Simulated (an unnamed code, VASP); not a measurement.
# PtSe2 in two plane-wave programs

Aim: how closely do two programs agree when they are given the same cell, functional and k mesh? Of the first pair: The structure shown is the start of the unnamed-code relaxation below; VASP solves that cell, so the two are compared at the walk's first step.

Main program and level: unnamed code; plane waves, with VASP 6.6.1 beside it; PBEsol with D3(BJ).

### 1. Set-up

The cell holds 3 atoms: 1 Pt and 2 Se. Its edges and angles: a = 3.750 Å, b = 3.750 Å, c = 32.400 Å, α = 90.0°, β = 90.0°, γ = 120.0°. Vacuum lies along c.

### 2. The unnamed code: relaxation, PBEsol with D3(BJ)

The unnamed code runs on its PAW soft_1 files.

The two programs are compared at the cell with which this relaxation starts, whose forces are those of its first step.

Input file input.yaml:

```yaml
crystal:
  lattice:
    - [3.75, 0.0, 0.0]
    - [-1.875, 3.2475952642, 0.0]
    - [0.0, 0.0, 32.4]
  atoms:
    - { symbol: Pt, position: [0.0, 0.0, 0.5] }
    - { symbol: Se, position: [0.3333333333, 0.6666666667, 0.5404320988] }
    - { symbol: Se, position: [0.6666666667, 0.3333333333, 0.4595679012] }
  periodic: [true, true, false]
kpoints:
  mp_grid: { grid: [6, 6, 1] }
hamiltonian:
  xc: pbesol
  dispersion: d3bj
  pseudopotentials: { kind: paw, paw: { folder: soft_1 }, xc_functional: pbe }
scf:
  occupations: { method: fermi_dirac, width: 0.02 }
relax:
  f_tol: 0.01
  max_steps: 100
  cell: {}
```

Started as:

```bash
> dft run input.yaml --threads 4 --pin off --max-ram 17510MiB --backend cpu --events-out ev --progress --plain --runs-dir out
```

Numbers of over 12 decimals in the logs are rounded to 6 here.

The program printed:

```text
Engine: dft, aarch64-unknown-linux-gnu
Pseudopotentials: kind: paw
Pseudopotential: Pt, paw, valence charge 18, recommended cutoff 420 eV (normal), soft_1/Pt.paw
Pseudopotential: Se, paw, valence charge 16, recommended cutoff 420 eV (normal), soft_1/Se.paw
Functional definition: PBEsol
  exchange = pbesol_x
  correlation = pbesol_c
Crystal: 3 atoms, lattice volume = 394.583 Å³
Basis set: ecut = 420 eV, 7801 PW (Γ), exchange–correlation on 54×54×450 points (8 copies of the dense FFT grid, shifted against one another)
Bands: 30, of which v1, the nominal top of the filled ones, is band 25 counted from 1 (24 counted from 0)
Symmetry: 12 space group operations
Space group: P-3m1 (ITA 164), of the structure as read, at distance tolerance 7.3e-5 Å
k-points: 7 of 36
Non-local potential: Pt, projectors of the file, l = 0: 3, l = 1: 2, l = 2: 2, l = 3: 1
Non-local potential: Se, projectors of the file, l = 0: 2, l = 1: 2, l = 2: 3, l = 3: 1
PAW form: soft (Blöchl's): semilocal exchange-correlation on the pseudo side does not see the compensation charge
PAW frozen core: Pt, regenerated for the run's functional, and the local potential with it (the file was generated under x = pbe(κ = 0.804, μ = 0.219515), c = pbe(β = 0.066725))
PAW frozen core: Se, regenerated for the run's functional, and the local potential with it (the file was generated under x = pbe(κ = 0.804, μ = 0.219515), c = pbe(β = 0.066725))
PAW one-centre angular grid: Pt, 590 points (default); XC on 64 Gauss nodes
PAW one-centre angular grid: Se, 590 points (default); XC on 64 Gauss nodes
Initial density: superposition of atomic densities (neutral atoms: chi_scale 0, normalization atom)
Initial wavefunctions: pseudopotential atomic-orbital guess
Functional: x = pbesol(κ = 0.804, μ = 0.123457), c = pbesol(β = 0.046)
SCF iter   1: F=—  HF=-23236.465436 eV  |F-HF|=—  |Δ(HF+E_count)|=         —  Δρ=3.27e-2  dr2=4.62e0  ethr=3.10e-3  ⟨swp⟩=12.4  Hψ=1283  notcnv=0
preconditioner: auto → Resta (q_TF=auto, 1.934 Å⁻¹)  ε∞=1.9  [insulator: Δε(μ)=1.796 eV  Ē_g=9.250 eV  σ=0.020 eV  W_gap=1.00  n_scr=18 (ndim 8)  ℏωp=8.8 eV  f_vac=0.802  D(μ)=0.00/eV (n_scr^D=0)  ε∞_Penn≈1.9  vacuum switching on, ρ_ref=6.2e-3 e/Å³]
SCF iter   2: F=—  HF=-23236.304373 eV  |F-HF|=—  |Δ(HF+E_count)|=   1.61e-1  Δρ=2.16e-2  dr2=3.81e0  ethr=3.10e-3  ⟨swp⟩=4.4  Hψ=604  notcnv=0  defer=7
SCF iter   3: F=—  HF=-23235.593915 eV  |F-HF|=—  |Δ(HF+E_count)|=   7.10e-1  Δρ=7.74e-3  dr2=9.60e-2  ethr=3.10e-3  ⟨swp⟩=3.6  Hψ=450  notcnv=0  defer=6
SCF iter   4: F=—  HF=-23235.567416 eV  |F-HF|=—  |Δ(HF+E_count)|=   2.65e-2  Δρ=7.68e-4  dr2=1.06e-3  ethr=1.92e-4  ⟨swp⟩=3.6  Hψ=450  notcnv=0  defer=7
SCF iter   5: F=—  HF=-23235.567224 eV  |F-HF|=—  |Δ(HF+E_count)|=   1.92e-4  Δρ=2.25e-4  dr2=1.57e-4  ethr=2.12e-6  ⟨swp⟩=3.1  Hψ=497  notcnv=0  defer=7
SCF iter   6: F=—  HF=-23235.567282 eV  |F-HF|=—  |Δ(HF+E_count)|=   5.84e-5  Δρ=6.96e-5  dr2=1.74e-5  ethr=3.14e-7  ⟨swp⟩=3.6  Hψ=453  notcnv=0  defer=7
SCF iter   7: F=—  HF=-23235.567272 eV  |F-HF|=—  |Δ(HF+E_count)|=   1.05e-5  Δρ=1.87e-5  dr2=1.58e-6  ethr=3.49e-8  ⟨swp⟩=3.0  Hψ=382  notcnv=0  defer=7
SCF iter   8: F=-23235.567273 eV  HF=-23235.567272 eV  |F-HF|=5.07e-8  |Δ(HF+E_count)|=   7.59e-7  Δρ=5.14e-6  dr2=6.81e-8  ethr=2.00e-10  ⟨swp⟩=5.7  Hψ=1249  notcnv=0
SCF 1 converged in 8 iterations: F = -23235.567273 eV  dr2 = 6.81e-8
  greatest PAW one-centre occupation: 1.000 electrons in one spin orbital (limit 2), on the Pt atom at site 0 (counted from 0), in its partial waves of l = 0
relax step   1: F+E_penalty+E_count = -23235.56727253 eV  Δ(F+E_penalty+E_count) = +0.000e0 eV  max|allowed force component| = 5.417e-1 eV/Å  Δτ_max = 0.0000 Å  P = -3.470 N/m  Ω = 394.583 Å³  fix = [c, alpha, beta]  reactions: c -0.000 N/m  (8 SCF iters, dr2 threshold 1.00e-7 eV, accepted)
[...]
relax step   3: F+E_penalty+E_count = -23235.62655757 eV  Δ(F+E_penalty+E_count) = -3.057e-2 eV  max|allowed force component| = 8.703e-3 eV/Å  Δτ_max = 0.0531 Å  P = -0.287 N/m  Ω = 379.773 Å³  energy of the carried Pulay correction = +5.631e-4 eV  fix = [c, alpha, beta]  reactions: c -0.000 N/m  (7 SCF iters, dr2 threshold 3.00e-7 eV, accepted)
[...]
relax step   4: F+E_penalty+E_count = -23235.62714573 eV  Δ(F+E_penalty+E_count) = -5.882e-4 eV  max|allowed force component| = 2.854e-3 eV/Å  Δτ_max = 0.0045 Å  P = -0.051 N/m  Ω = 378.014 Å³  energy of the carried Pulay correction = +6.314e-4 eV  fix = [c, alpha, beta]  reactions: c -0.000 N/m  (5 SCF iters, dr2 threshold 1.29e-7 eV, accepted)
[...]
relax step   5: F+E_penalty+E_count = -23235.62717319 eV  Δ(F+E_penalty+E_count) = -2.746e-5 eV  max|allowed force component| = 1.380e-5 eV/Å  Δτ_max = 0.0007 Å  P = +0.000 N/m  Ω = 377.677 Å³  energy of the carried Pulay correction = +6.445e-4 eV  fix = [c, alpha, beta]  reactions: c +0.000 N/m  (5 SCF iters, dr2 threshold 4.01e-9 eV, accepted)
[...]
relax step   6: F+E_penalty+E_count = -23235.62649061 eV  Δ(F+E_penalty+E_count) = +6.826e-4 eV  max|allowed force component| = 3.928e-4 eV/Å  Δτ_max = 0.0000 Å  P = +0.003 N/m  Ω = 377.677 Å³  fix = [c, alpha, beta]  reactions: c +0.000 N/m  stress off target by 2.54e-3 N/m on what of the cell is left free  SCF on the basis re-selected at this cell (its energy is not comparable with the rows above)  (7 SCF iters)
basis re-selected at this cell: Δ(F+E_penalty+E_count) = +6.826e-4 eV, ΔP = +0.002 N/m vs the last step (what re-selecting the basis moved, of the pressure what is left beyond the Pulay correction that the steps carried, after the strain that the cell walked since its last selection, with what the two solves' SCF thresholds leave and, on support functions, any second-order correction that the steps lacked; it is no measure of the basis error at this ecutwfc). The dense FFT grid was sized anew with the basis: this SCF ran on 25×25×225 points, the steps before it on 27×27×225, so part of this shift can come from that change (see relax.cell in the input reference). [rest of the remark cut]
SCF converged after 7 iterations
Free energy (F): -23235.626491 eV
Harris-Foulkes:  -23235.626491 eV  (|F-HF|=9.82e-11)
Internal energy: -23235.626491 eV  (E = F + TS)
E sigma→0 (E₀):  -23235.626491 eV
Fermi energy:    -4.860683 eV
--- Per-component energies (eV) ---
  E_band       = -1853.432152
  E_kinetic    = 818.125180
  E_local      = -138567.579664  (includes V_loc(G=0)·N_el)
  E_nonlocal   = -497.872793
  E_hartree    = 68772.630862
  E_xc         = -399.999400
  E_vxc        = -451.324309  (∫ρ·V_xc dr)
  E_paw        = -13519.140539  (= ΣΔE_a)
  E_vpaw       = -700.042435  (= ΣTr[D̂ρ^β])
  E_aug_tail   = 0.000413  (compensation charges beyond the density's cutoff)
  E_ewald      = 60156.616388
  E_disp       = -0.710873  (pairwise vdW)
  E_core_change = 2.303935  (= ΣΔE_core)
  E_smearing   = -0.000000  (= −TS)
  E_closure    = -0.000000  (closes the sum)
  Σ components = -23235.626491   (vs F -23235.626491, Δ=0.00e0)
--- Forces (eV/Å), atoms counted from 1 ---
  atom   1  Pt     0.00000000     0.00000000     0.00000000
  atom   2  Se     0.00000000    -0.00000000     0.00039282
  atom   3  Se     0.00000000     0.00000000    -0.00039282
  max |Σ_I F_I| component: 2.31e-18 eV/Å
--- 2D stress c σ (N/m, compression-positive) ---
        0.002542       0.000000       0.000000
        0.000000       0.002542      -0.000000
        0.000000      -0.000000       0.000000
  P = ½ c Tr σ = 0.0025 N/m
--- Relaxed structure (5 steps of the walk, 5 accepted, 1 SCFs on fresh bases) ---
  F+E_penalty+E_count = -23235.62649061 eV   max|allowed force component| = 3.928e-4 eV/Å   (the final SCF, on the basis selected at the relaxed cell)
  cell:  # Å, volume = 377.6771 Å³
    - [3.668787, 0, 0]
    - [-1.834393, 3.177263, 0]
    - [0, 0, 32.4]
  atoms:
    - { symbol: Pt, position: [0, 0, 0.5] }
    - { symbol: Se, position: [0.333333, 0.666667, 0.540415] }
    - { symbol: Se, position: [0.666667, 0.333333, 0.459585] }
```

The job ended after 8.6 s (4 threads of Arm Neoverse V1, shared host; peak memory 0.69 GiB).

In the SCF lines HF is the Harris–Foulkes energy and dr2 the Hartree energy of the density residual, in eV; the loop may stop once dr2 is under the threshold and the program's other checks hold. Hψ counts applications of the Hamiltonian.

### 3. VASP: single point, PBEsol with D3(BJ), start cell, pair 1

The same cell, functional, mesh and smearing now go to VASP, with its own data sets.

Lines of VASP's logs that name or quote its potential files are left out.

Input file INCAR:

```
SYSTEM = PtSe2
PREC = Accurate
ENCUT = 400
EDIFF = 1E-06
NELM = 120
ISMEAR = -1
SIGMA = 0.02
LREAL = .FALSE.
ALGO = Normal
GGA = PS
IVDW = 12
NBANDS = 17
LASPH = .TRUE.
LORBIT = 11
LWAVE = .FALSE.
LCHARG = .FALSE.
ISIF = 2
LDIPOL = .TRUE.
IDIPOL = 3
DIPOL = 0.5 0.5 0.5
LVHAR = .TRUE.
GGA_COMPAT = .FALSE.
EFERMI = MIDGAP
NELMDL = -8
KPAR = 2
```

Input file POSCAR:

```
PtSe2
1.0
    3.7500000000      0.0000000000      0.0000000000
   -1.8750000000      3.2475950000      0.0000000000
    0.0000000000      0.0000000000     32.4000000000
Pt Se
1 2
Direct
    0.0000000000      0.0000000000      0.5000000000
    0.3333334360      0.6666668719      0.5404320988
    0.6666667180      0.3333334360      0.4595679012
```

Input file KPOINTS:

```
Automatic mesh
0
Gamma
6 6 1
0 0 0
```

PAW data sets: Pt and Se (PBE family, release 64).

Started as:

```bash
> mpirun -np 2 vasp_std
```

The program printed:

```text
[banner, memory and clock lines left out]
running    2 mpi-ranks, on    1 nodes
 distrk:  each k-point on    1 cores,    2 groups
 distr:  one band on    1 cores,    1 groups

 POSCAR found type information on POSCAR PtSe
 POSCAR found :  2 types and       3 ions
|                                                                             |
|               ----> ADVICE to this user running VASP <----                  |
|                                                                             |
|     You enforced a specific xc type in the INCAR file but a different       |
|     [... a line on the potential file left out ...]
|     I HOPE YOU KNOW WHAT YOU ARE DOING!                                     |
|                                                                             |

 LDA part: xc-table for (Slater+PW92), standard interpolation
 POSCAR, INCAR and KPOINTS ok, starting setup
 FFT: planning ... GRIDC
 FFT: planning ... GRID_SOFT
 FFT: planning ... GRID
 WAVECAR not read
 entering main loop
       N       E                     dE             d eps       ncg     rms          rms(c)
DAV:   1     0.166836626298E+03    0.16684E+03   -0.58286E+03   238   0.724E+02
DAV:   2     0.293320802276E+01   -0.16390E+03   -0.15159E+03   401   0.149E+02
DAV:   3    -0.163575966321E+02   -0.19291E+02   -0.19075E+02   303   0.663E+01
DAV:   4    -0.166702008161E+02   -0.31260E+00   -0.31189E+00   331   0.101E+01
DAV:   5    -0.166756696761E+02   -0.54689E-02   -0.54586E-02   331   0.124E+00
DAV:   6    -0.166758698906E+02   -0.20021E-03   -0.20020E-03   306   0.227E-01
DAV:   7    -0.166758792779E+02   -0.93873E-05   -0.93872E-05   347   0.418E-02
DAV:   8    -0.166758793755E+02   -0.97612E-07   -0.97643E-07   298   0.401E-03    0.121E+01
DAV:   9    -0.159932305267E+02    0.68265E+00   -0.51519E+00   277   0.200E+01    0.653E+00
DAV:  10    -0.158126762037E+02    0.18055E+00   -0.15337E+00   260   0.116E+01    0.305E+00
DAV:  11    -0.157498361281E+02    0.62840E-01   -0.12490E-01   313   0.338E+00    0.696E-01
DAV:  12    -0.157465495679E+02    0.32866E-02   -0.25927E-02   334   0.127E+00    0.208E-01
DAV:  13    -0.157466561621E+02   -0.10659E-03   -0.11884E-03   274   0.233E-01    0.176E-01
DAV:  14    -0.157468599332E+02   -0.20377E-03   -0.20344E-04   319   0.124E-01    0.120E-01
[...]
DAV:  18    -0.157467711275E+02   -0.25537E-04   -0.25349E-05   288   0.216E-02    0.165E-02
DAV:  19    -0.157467948861E+02   -0.23759E-04   -0.50437E-06   305   0.843E-03    0.157E-02
DAV:  20    -0.157468235313E+02   -0.28645E-04   -0.32300E-06   237   0.886E-03    0.469E-03
DAV:  21    -0.157468440217E+02   -0.20490E-04   -0.17020E-06   246   0.618E-03    0.396E-03
DAV:  22    -0.157468550984E+02   -0.11077E-04   -0.32179E-07   246   0.251E-03    0.233E-03
DAV:  23    -0.157468605805E+02   -0.54821E-05   -0.25081E-07   247   0.215E-03    0.596E-04
DAV:  24    -0.157468634740E+02   -0.28935E-05   -0.56221E-08   247   0.105E-03    0.977E-04
DAV:  25    -0.157468637273E+02   -0.25325E-06   -0.90772E-09   266   0.539E-04
   1 F= -.16426421E+02 E0= -.16426421E+02  d E =-.675761E-18
```

(Continued in part 2 of 2.)

[Lines on the potential files, build, host, timing and source positions are cut from VASP's logs without a mark.]

[Logs are printed without paths, hosts, clocks, repeated set-up lines and the standing remarks that a program may print on its own settings, such as how far it seeks lower states.]

[Hosts, paths, dates, database ids (printed as entryN), source tags and the programs' standing remarks are cut or masked in the printed files.]

[VASP runs that did not converge can be left out without a line of their own.]
